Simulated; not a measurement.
# A frame of glassy nearly rigid 91GeO2-6Al2O3-3Sc2O3 (mol %) from 2500 K (102 atoms): where an added charge goes, part 4 of 5

Does an extra electron or hole in a frame of glassy nearly rigid 91GeO2-6Al2O3-3Sc2O3 (mol %) from 2500 K (102 atoms) stay spread out, or do the atoms trap it?

Kohn-Sham DFT, r2SCAN, PAW (set soft_1), plane waves.

The cell: 29 Ge, 4 Al, 2 Sc and 67 O. The network of bonds at the start is that of the classical potential that made the cell. The Brillouin zone is sampled at Γ only, in a cell whose shortest periodic width is 12 Å.

So far. Step 7 (An extra electron, levels at the relaxed geometry): An extra electron, levels at the relaxed geometry: the energy stands 5.73 eV above that of the reference, with a moment of 0.94 μB. Step 8 (Neutral at the geometry of the electron): Neutral at the geometry of the electron: the energy stands 0.0295 eV above that of the reference.

**9. An extra hole, atoms held**

The electron count changes by one with the atoms held: a vertical process, on a uniform background, with spin and a narrow Fermi–Dirac smearing. Its energy against the neutral cell hangs on the program's zero of potential.

Input file input.yaml:

```yaml
crystal:
  lattice:
    - [11.5695, 0.0, 0.0]
    - [0.0, 11.5695, 0.0]
    - [0.0, 0.0, 11.5695]
  atoms:
    [... the 102 atom lines of step 4 ...]
total_charge: 1
kpoints:
  mp_grid: { grid: [1, 1, 1] }
hamiltonian:
  xc: r2scan
  pseudopotentials: { kind: paw, paw: { folder: soft_1 } }
scf:
  occupations: { method: fermi_dirac, width: 0.01 }
  lower_state_search: "off"
output:
  forces: true
  stress: true
  populations: intrinsic
  dos:
    method: { smearing: { sigma: 0.08 } }
    de: 0.1
    projected: { site_lists: { Al: [Al], Ge: [Ge], O: [O], Sc: [Sc] } }
  eigenvalues: true
  write_density: true
  write_potential: true
  volumetric_format: npy
magnetization:
  spin_polarized: true
  initial_magnetization: 1
```

Launch:

```console
> dft run input.yaml --threads 4 --pin off --max-ram 15872MiB --backend cpu --events-out ev --progress --plain --runs-dir out
```

Numbers of over 12 decimals in the logs are rounded to 6 here.

Log:

```text
[...]
Crystal: 102 atoms, lattice volume = 1548.616 Å³
Basis set: ecut = 500 eV, 39127 PW (Γ), exchange–correlation on 360×360×360 points (64 copies of the dense FFT grid, shifted against one another)
Bands: 523, of which v1, the nominal top of the filled ones, is band 421 counted from 1 (420 counted from 0)
Symmetry: 1 space group operations
[...]
k-points: 1
[...]
Starting moments: Σ|m| = 1 μB on 102 of 102 sites
[...]
SCF iter   1: F=-169304.828092 eV  HF=-169370.435243 eV  |F-HF|=6.56e1  |Δ(HF+E_count)|=         —  Δρ=5.08e-2 (↑5.02e-2 ↓5.08e-2)  dr2=1.16e2  dr2_τ=2.80e0  dr2_m=2.69e-1  M=1.000 μB ∫|m|=1.094 μB  β_m=1.00  ethr=3.10e-3  ⟨swp⟩=6.0  Hψ=4114  notcnv=0  defer=104
[...]
SCF iter   2: F=-169333.457001 eV  HF=-169348.797614 eV  |F-HF|=1.53e1  |Δ(HF+E_count)|=         —  Δρ=3.19e-2 (↑3.09e-2 ↓3.19e-2)  dr2=4.02e1  dr2_τ=3.08e-1  dr2_m=2.48e-1  M=0.803 μB ∫|m|=1.028 μB  β_m=0.30  ethr=3.10e-3  ⟨swp⟩=2.0  Hψ=1710  notcnv=0  defer=190
[...]
SCF iter  15: F=-169343.217709 eV  HF=-169343.444108 eV  |F-HF|=2.26e-1  |Δ(HF+E_count)|=   1.40e-3  Δρ=3.02e-3 (↑3.24e-4 ↓3.02e-3)  dr2=2.75e-1  dr2_τ=9.74e-4  dr2_m=3.21e-2  M=1.000 μB ∫|m|=1.195 μB  β_m=1.20  ethr=4.60e-5  ⟨swp⟩=1.5  Hψ=872  notcnv=0  defer=186
[...]
SCF iter  17: F=-169343.410152 eV  HF=-169343.433544 eV  |F-HF|=2.34e-2  |Δ(HF+E_count)|=   3.43e-2  Δρ=1.12e-3 (↑2.89e-4 ↓1.12e-3)  dr2=3.38e-2  dr2_τ=5.37e-4  dr2_m=5.01e-3  M=1.000 μB ∫|m|=1.178 μB  β_m=1.20  ethr=3.27e-5  ⟨swp⟩=3.0  Hψ=1519  notcnv=0  defer=186  κ⁻¹=3.1e-3(r=2)
[...]
SCF iter  31: F=-169343.435442 eV  HF=-169343.435442 eV  |F-HF|=1.06e-8  |Δ(HF+E_count)|=   3.55e-8  Δρ=7.91e-7 (↑4.15e-7 ↓7.91e-7)  dr2=2.21e-8  dr2_τ=2.49e-10  dr2_m=1.47e-9  M=1.000 μB ∫|m|=1.179 μB  β_m=1.20  ethr=1.19e-11  ⟨swp⟩=17.0  Hψ=8105  notcnv=0  κ⁻¹=1.2e-6(r=8)
SCF iter  32: F=-169343.435442 eV  HF=-169343.435442 eV  |F-HF|=7.07e-9  |Δ(HF+E_count)|=   1.53e-8  Δρ=2.99e-7 (↑2.19e-7 ↓2.99e-7)  dr2=4.07e-9  dr2_τ=4.40e-11  dr2_m=1.34e-10  M=1.000 μB ∫|m|=1.179 μB  ethr=2.63e-12  ⟨swp⟩=5.5  Hψ=4877  notcnv=0
SCF 1 converged in 32 iterations: F = -169343.435442 eV  dr2 = 4.07e-9
[...]
SCF converged after 32 iterations
Magnetization: 1.0000 μB (421.0000 up, 420.0000 down)
Absolute magnetization: 1.1785 μB (∫|ρ↑−ρ↓|, with the PAW one-centre terms)
[...]
Per-site moments (μB) at R_I (Å): [(-0.000178534, 0.710432), (-2.6806363498600242e-5, 0.720689), (-0.00110198, 0.729924), (-7.746476858056577e-5, 0.713814), (2.9164020878019254e-5, 0.717354), [...]
Free energy (F): -169343.435442 eV
[...]
Internal energy: -169343.423884 eV  (E = F + TS)
E sigma→0 (E₀):  -169343.429663 eV
Entropy (-TS):   -0.011559 eV (-0.113 meV/atom)
Fermi energy:    2.543458 eV
[...]
Σ components = -169343.435442   (vs F -169343.435442, Δ=0.00e0)
--- Forces (eV/Å), atoms counted from 1 ---
  atom   1  Ge    -0.19150563    -0.09823670     0.05546544
  atom   2  Ge     0.03647345    -0.05900441     0.03028565
  atom   3  Ge     0.83806868    -0.23440435    -0.09129182
  atom   4  Ge     0.00051764    -0.05777660     0.20839512
[...]
atom 102  O     -0.09550421     0.06276680    -0.02346974
  max |Σ_I F_I| component: 4.83e-5 eV/Å
--- Stress (GPa, compression-positive) ---
       -4.380102      -0.559419      -1.085983
       -0.559407      -4.301324      -1.269659
       -1.085990      -1.269663      -2.910919
  P = ⅓ Tr σ = -3.8641 GPa (-38.641 kbar)
--- Band table (eV) ---
[...]
--- intrinsic populations: 102 sites ---
  site symbol       q [e]    m [muB]
     0     Ge     12.4049    -0.0018
     1     Ge     12.3952    -0.0002
     2     Ge     12.4699    -0.0075
[...]
101      O      6.7774     0.0056
  spilling = -0.000000 (of n_electrons = 841.000000)
```

The job ended after 8.5 min (4 threads of Arm Neoverse V1, shared host; peak memory 7.2 GiB; 34 min of CPU time).

An extra hole, atoms held: the energy stands 2.71 eV below that of the reference, with a moment of 1.00 μB.

The levels nearest the highest filled one (over half full), pooled over k-points and spins:

| level less the highest filled one (eV) | occupation |
| --- | --- |
| -0.131 | 1 |
| -0.0877 | 1 |
| -0.0853 | 1 |
| 0 | 0.736 |
| 0.0205 | 0.264 |
| 3.24 | 0 |
| 3.24 | 0 |
| 4.57 | 0 |

Spin density in the ab plane at fractional z = 0.364, with atoms of Ge and Al and Sc and O within 0.2 Å of it.

Ten even steps from '0' (-0.13 × 1e-2 e/Å³) to '9' (1.23 × 1e-2 e/Å³), each cell a mean:
```
110000000000000000000000000000111
110000001110111000000000000000110
000000001341211000000000000000000
000000001231111000000000000000000
110000000110000000000000000000001
310000000000000000000000000000112
110000000000000000000000000000111
000011111000000000000111100000000
000015831000000000001111100000000
000128931000000000000111100000000
000126310000000000000000001100111
000111110000000000000000110100111
000000000000000000000000111100000
000000110000000000000001221100000
000001110000000001000001111100000
000001110000011101100000111000000
000000000000011211100000000000000
000000000000001101110000000000000
000000000011000001100000000000000
000000000111101210000000010000000
000000000112101210000000111000000
000000001101100000000000010000000
000000000000000001111000000000000
100000000000000000010000000000001
```
Columns run along a (11.6 Å), rows up along b (11.6 Å). Atoms in or near the plane, at fractional coordinates: Ge at (0.81, 0.54), Ge at (0.46, 0.16), Al at (0.29, 0.50), Sc at (0.93, 0.13), O at (0.18, 0.59), O at (0.98, 0.96).

**10. An extra hole, atoms relaxed**

The atoms now respond to the charge; the energy gained comes from screening by the atoms, from trapping if the charge localises, and from any strain left in the reference.

input.yaml, the sections that differ from step 9:

```yaml
output:
  forces: true
relax:
  f_tol: 0.05
  max_steps: 90
# crystal, total_charge, kpoints, hamiltonian, scf, magnetization: as in step 9
```

Log:

```text
[...]
Crystal: 102 atoms, lattice volume = 1548.616 Å³
Basis set: ecut = 500 eV, 39127 PW (Γ), exchange–correlation on 360×360×360 points (64 copies of the dense FFT grid, shifted against one another)
Bands: 523, of which v1, the nominal top of the filled ones, is band 421 counted from 1 (420 counted from 0)
Symmetry: 1 space group operations
[...]
k-points: 1
[...]
Starting moments: Σ|m| = 1 μB on 102 of 102 sites
[...]
SCF iter   1: F=-169304.828092 eV  HF=-169370.435246 eV  |F-HF|=6.56e1  |Δ(HF+E_count)|=         —  Δρ=5.08e-2 (↑5.02e-2 ↓5.08e-2)  dr2=1.16e2  dr2_τ=2.80e0  dr2_m=2.69e-1  M=1.000 μB ∫|m|=1.094 μB  β_m=1.00  ethr=3.10e-3  ⟨swp⟩=6.0  Hψ=4114  notcnv=0  defer=104
[...]
SCF iter   2: F=-169333.457004 eV  HF=-169348.797616 eV  |F-HF|=1.53e1  |Δ(HF+E_count)|=         —  Δρ=3.19e-2 (↑3.09e-2 ↓3.19e-2)  dr2=4.02e1  dr2_τ=3.08e-1  dr2_m=2.48e-1  M=0.803 μB ∫|m|=1.028 μB  β_m=0.30  ethr=3.10e-3  ⟨swp⟩=2.0  Hψ=1710  notcnv=0  defer=190
[...]
SCF iter  15: F=-169343.217701 eV  HF=-169343.444107 eV  |F-HF|=2.26e-1  |Δ(HF+E_count)|=   1.39e-3  Δρ=3.02e-3 (↑3.24e-4 ↓3.02e-3)  dr2=2.75e-1  dr2_τ=9.74e-4  dr2_m=3.21e-2  M=1.000 μB ∫|m|=1.195 μB  β_m=1.20  ethr=4.60e-5  ⟨swp⟩=1.5  Hψ=872  notcnv=0  defer=186
[...]
SCF iter  17: F=-169343.410116 eV  HF=-169343.433517 eV  |F-HF|=2.34e-2  |Δ(HF+E_count)|=   3.43e-2  Δρ=1.12e-3 (↑2.89e-4 ↓1.12e-3)  dr2=3.38e-2  dr2_τ=5.37e-4  dr2_m=5.01e-3  M=1.000 μB ∫|m|=1.178 μB  β_m=1.20  ethr=3.27e-5  ⟨swp⟩=3.0  Hψ=1519  notcnv=0  defer=186  κ⁻¹=3.1e-3(r=2)
[...]
SCF iter  28: F=-169343.435432 eV  HF=-169343.435442 eV  |F-HF|=1.01e-5  |Δ(HF+E_count)|=   6.68e-7  Δρ=2.01e-5 (↑2.53e-6 ↓2.01e-5)  dr2=1.31e-5  dr2_τ=1.56e-7  dr2_m=1.40e-6  M=1.000 μB ∫|m|=1.179 μB  β_m=1.20  ethr=7.17e-10  ⟨swp⟩=1.0  Hψ=2258  notcnv=0  κ⁻¹=9.6e-6(r=8)
SCF iter  29: F=-169343.435441 eV  HF=-169343.435442 eV  |F-HF|=1.06e-6  |Δ(HF+E_count)|=   3.34e-7  Δρ=7.43e-6 (↑1.63e-6 ↓7.43e-6)  dr2=1.75e-6  dr2_τ=1.97e-8  dr2_m=1.76e-7  M=1.000 μB ∫|m|=1.179 μB  ethr=7.17e-10  ⟨swp⟩=1.0  Hψ=1914  notcnv=0
SCF 1 converged in 29 iterations: F = -169343.435441 eV  dr2 = 1.75e-6
[...]
relax step   1: F+E_penalty+E_count = -169343.43544102 eV  Δ(F+E_penalty+E_count) = +0.000e0 eV  max|allowed force component| = 1.057e0 eV/Å  Δτ_max = 0.0000 Å  (29 SCF iters, dr2 threshold 6.25e-5 eV, accepted)
[... from here on, the SCF cycles and remarks between the steps are left out ...]
relax step   2: F+E_penalty+E_count = -169343.55965303 eV  Δ(F+E_penalty+E_count) = -1.242e-1 eV  max|allowed force component| = 6.378e-1 eV/Å  Δτ_max = 0.0336 Å  (13 SCF iters, dr2 threshold 6.99e-5 eV, accepted)
relax step   3: F+E_penalty+E_count = -169343.68739890 eV  Δ(F+E_penalty+E_count) = -1.277e-1 eV  max|allowed force component| = 6.118e-1 eV/Å  Δτ_max = 0.0680 Å  (15 SCF iters, dr2 threshold 2.54e-5 eV, accepted)
relax step   4: F+E_penalty+E_count = -169343.78036648 eV  Δ(F+E_penalty+E_count) = -9.297e-2 eV  max|allowed force component| = 8.154e-1 eV/Å  Δτ_max = 0.0561 Å  (9 SCF iters, dr2 threshold 1.00e-4 eV, accepted)
relax step   5: F+E_penalty+E_count = -169343.36892790 eV  Δ(F+E_penalty+E_count) = +4.114e-1 eV  max|allowed force component| = 2.230e0 eV/Å  Δτ_max = 0.1910 Å  (8 SCF iters, dr2 threshold 1.00e-4 eV, rejected (line search))
relax step   6: F+E_penalty+E_count = -169343.88815711 eV  Δ(F+E_penalty+E_count) = -1.078e-1 eV  max|allowed force component| = 4.086e-1 eV/Å  Δτ_max = 0.0618 Å  (13 SCF iters, accepted)
relax step   7: F+E_penalty+E_count = -169343.91450358 eV  Δ(F+E_penalty+E_count) = -2.635e-2 eV  max|allowed force component| = 2.378e-1 eV/Å  Δτ_max = 0.0518 Å  (8 SCF iters, dr2 threshold 4.19e-5 eV, accepted)
relax step   8: F+E_penalty+E_count = -169343.92968212 eV  Δ(F+E_penalty+E_count) = -1.518e-2 eV  max|allowed force component| = 1.767e-1 eV/Å  Δτ_max = 0.0164 Å  (8 SCF iters, dr2 threshold 1.42e-5 eV, accepted)
relax step   9: F+E_penalty+E_count = -169343.91423731 eV  Δ(F+E_penalty+E_count) = +1.544e-2 eV  max|allowed force component| = 3.774e-1 eV/Å  Δτ_max = 0.2000 Å  (10 SCF iters, dr2 threshold 1.06e-5 eV, rejected (line search))
relax step  10: F+E_penalty+E_count = -169343.95870180 eV  Δ(F+E_penalty+E_count) = -2.902e-2 eV  max|allowed force component| = 7.000e-2 eV/Å  Δτ_max = 0.0975 Å  (12 SCF iters, accepted)
relax step  11: F+E_penalty+E_count = -169343.98540832 eV  Δ(F+E_penalty+E_count) = -2.671e-2 eV  max|allowed force component| = 1.175e-1 eV/Å  Δτ_max = 0.1000 Å  (12 SCF iters, accepted)
relax step  12: F+E_penalty+E_count = -169344.02110366 eV  Δ(F+E_penalty+E_count) = -3.570e-2 eV  max|allowed force component| = 2.686e-1 eV/Å  Δτ_max = 0.1451 Å  (12 SCF iters, accepted)
relax step  13: F+E_penalty+E_count = -169344.03157642 eV  Δ(F+E_penalty+E_count) = -1.047e-2 eV  max|allowed force component| = 5.261e-1 eV/Å  Δτ_max = 0.2000 Å  (8 SCF iters, dr2 threshold 7.22e-5 eV, accepted)
relax step  14: F+E_penalty+E_count = -169344.03987904 eV  Δ(F+E_penalty+E_count) = -8.303e-3 eV  max|allowed force component| = 4.847e-1 eV/Å  Δτ_max = 0.0080 Å  (4 SCF iters, dr2 threshold 1.00e-4 eV, accepted)
relax step  15: F+E_penalty+E_count = -169344.03928806 eV  Δ(F+E_penalty+E_count) = +5.910e-4 eV  max|allowed force component| = 5.291e-1 eV/Å  Δτ_max = 0.1909 Å  (8 SCF iters, dr2 threshold 1.00e-4 eV, rejected (line search))
relax step  16: F+E_penalty+E_count = -169344.07185365 eV  Δ(F+E_penalty+E_count) = -3.197e-2 eV  max|allowed force component| = 3.827e-1 eV/Å  Δτ_max = 0.0955 Å  (13 SCF iters, accepted)
relax step  17: F+E_penalty+E_count = -169344.03780422 eV  Δ(F+E_penalty+E_count) = +3.405e-2 eV  max|allowed force component| = 3.857e-1 eV/Å  Δτ_max = 0.1000 Å  (8 SCF iters, dr2 threshold 9.13e-5 eV, rejected (line search))
relax step  18: F+E_penalty+E_count = -169344.09579193 eV  Δ(F+E_penalty+E_count) = -2.394e-2 eV  max|allowed force component| = 5.636e-2 eV/Å  Δτ_max = 0.0375 Å  (12 SCF iters, accepted)
relax step  19: F+E_penalty+E_count = -169344.09712328 eV  Δ(F+E_penalty+E_count) = -1.331e-3 eV  max|allowed force component| = 2.721e-2 eV/Å  Δτ_max = 0.0142 Å  (9 SCF iters, accepted)
[...]
SCF iter   2: F=-169344.097123 eV  HF=-169344.097123 eV  |F-HF|=6.85e-8  |Δ(HF+E_count)|=   5.84e-8  Δρ=1.63e-6 (↑1.33e-6 ↓1.63e-6)  dr2=6.54e-8  dr2_τ=5.90e-10  dr2_m=5.24e-10  M=1.000 μB ∫|m|=1.145 μB  ethr=1.17e-11  ⟨swp⟩=3.0  Hψ=2098  notcnv=0
SCF 20 converged in 2 iterations: F = -169344.097123 eV  dr2 = 6.54e-8
SCF converged after 2 iterations
[...]
Magnetization: 1.0000 μB (421.0000 up, 420.0000 down)
Absolute magnetization: 1.1448 μB (∫|ρ↑−ρ↓|, with the PAW one-centre terms)
[...]
Per-site moments (μB) at R_I (Å): [(-1.3814045849177252e-6, 0.711406), (-5.2438654128061e-7, 0.720647), (-0.000363598, 0.726434), (7.086717837584819e-5, 0.715595), (0.000109526, 0.716473), [...]
Free energy (F): -169344.097123 eV
[...]
Internal energy: -169344.097123 eV  (E = F + TS)
E sigma→0 (E₀):  -169344.097123 eV
Fermi energy:    3.480930 eV
[...]
Σ components = -169344.097123   (vs F -169344.097123, Δ=0.00e0)
--- Forces (eV/Å), atoms counted from 1 ---
  atom   1  Ge    -0.00604284    -0.00539276     0.00109563
  atom   2  Ge     0.00205222     0.00008295    -0.00727316
  atom   3  Ge     0.00422579    -0.00059551     0.01753304
  atom   4  Ge     0.00183410     0.00680695    -0.00360680
[...]
atom 102  O     -0.01169066     0.00491907     0.00715533
  max |Σ_I F_I| component: 1.53e-4 eV/Å
--- Relaxed structure (19 steps of the walk, 15 accepted, 0 SCFs on fresh bases) ---
  F+E_penalty+E_count = -169344.09712328 eV   max|allowed force component| = 2.721e-2 eV/Å
  atoms:
    - { symbol: Ge, position: [0.074590, 0.640864, 0.926024] }
    - { symbol: Ge, position: [0.894137, 0.504288, 0.107128] }
    - { symbol: Ge, position: [0.719329, 0.372865, 0.604442] }
    - { symbol: Ge, position: [0.521150, 0.235618, 0.026692] }
[...]
- { symbol: O, position: [0.580877, 0.926765, 0.833439] }
```

Run time: 58 min. Hardware: 4 threads; peak memory 7.1 GiB; 3.9 h of CPU time.

The relaxation converged after 19 steps, 0.662 eV below its start, with a largest force component of 0.027 eV/Å.

An extra hole, atoms relaxed: the energy stands 3.37 eV below that of the reference, with a moment of 1.00 μB.

(Continued in part 5 of 5.)

[Logs are printed without paths, hosts, clocks, repeated set-up lines and the standing remarks that a program may print on its own settings, such as how far it seeks lower states.]

[Hosts, paths, dates, database ids (printed as entryN), source tags and the programs' standing remarks are cut or masked in the printed files.]
